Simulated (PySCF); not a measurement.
Gas-phase reaction: SnCl4 + H2 → SnH2 + 2 Cl2

Computed with PySCF and rigid-rotor harmonic-oscillator thermochemistry at 1 bar. † marks an energy on the PBE0/def2-TZVP geometry and frequencies. CCSD(T) freezes the core. All species are closed-shell singlets. B3LYP is the form with VWN-RPA correlation. Sn: scalar-relativistic def2 core potential, no spin-orbit coupling. SnH2: computed as isolated molecules; such fragments, hydroxides, amides, oligomers or adducts are transient or little studied in the gas. CCSD(T) isn't extrapolated to the basis-set limit; its ΔH°(298 K) is 745.0 kJ in def2-SVP and 730.2 kJ in def2-TZVPP. The harmonic model lacks anharmonicity and excited electronic states, which grow with temperature; levels with a mode under 35 cm⁻¹ are left out. Soft modes under 120 cm⁻¹ make the harmonic entropy rough for SnCl4.

ΔH° and ΔS° at 298 K: B3LYP/def2-TZVP† 681 kJ, 177 J/K; CCSD(T)/def2-SVP† 745 kJ, 177 J/K; CCSD(T)/def2-TZVPP† 730 kJ, 177 J/K.

Task: With the heat capacities included, give log10 K (1 bar) at 600, 800, 1200, 1600, 2000 K from B3LYP/def2-TZVP†, CCSD(T)/def2-SVP†, CCSD(T)/def2-TZVPP†.

Result: 
```csv
T (K),B3LYP/def2-TZVP†,CCSD(T)/def2-SVP†,CCSD(T)/def2-TZVPP†
600,-50.3,-55.9,-54.6
800,-35.6,-39.8,-38.9
1200,-21.1,-23.9,-23.2
1600,-13.8,-15.9,-15.5
2000,-9.5,-11.2,-10.8
```
